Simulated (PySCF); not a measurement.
Gas-phase reaction: B2H6 + F2 + 4 O ⇌ 2 BF(OH)2 + H2

Energies from PySCF, thermal terms from the rigid-rotor harmonic-oscillator model, ideal gas at 1 bar. † marks an energy on the PBE0/def2-TZVP geometry and frequencies; other levels use their own. CCSD(T) freezes the core. 6-31G* has spherical d functions here. Open shells (unrestricted): O (multiplicity 3, electronic degeneracy 9); the rest are closed-shell singlets. Spin-orbit splitting is ignored; it lowers the true energy and changes the entropy of O. B3LYP is the form with VWN-RPA correlation. BF(OH)2: computed as isolated molecules; such fragments, hydroxides, amides, oligomers or adducts are transient or little studied in the gas. CCSD(T) isn't extrapolated to the basis-set limit; its ΔH°(298 K) is -2973.0 kJ in def2-SVP and -3043.7 kJ in def2-TZVPP. The harmonic model lacks anharmonicity and excited electronic states, which grow with temperature; levels with a mode under 35 cm⁻¹ are left out. Internal rotation in BF(OH)2 is treated as a harmonic vibration of one conformer, which makes the entropy rough.

ΔH° and ΔS° at 298 K: B3LYP/6-31G* -2987 kJ, -399 J/K; BLYP/def2-TZVP† -3080 kJ, -399 J/K; CCSD(T)/def2-SVP† -2973 kJ, -399 J/K.

Problem. With the heat capacities included, give log10 K (1 bar) at 500, 600, 800, 1200, 1400 K from B3LYP/6-31G*, BLYP/def2-TZVP†, CCSD(T)/def2-SVP†.

Solution. 
| T (K) | B3LYP/6-31G* | BLYP/def2-TZVP† | CCSD(T)/def2-SVP† |
|---|---|---|---|
| 500 | 291.2 | 300.8 | 289.7 |
| 600 | 239.1 | 247.2 | 237.9 |
| 800 | 174.1 | 180.1 | 173.2 |
| 1200 | 109.0 | 113.0 | 108.4 |
| 1400 | 90.4 | 93.8 | 89.9 |
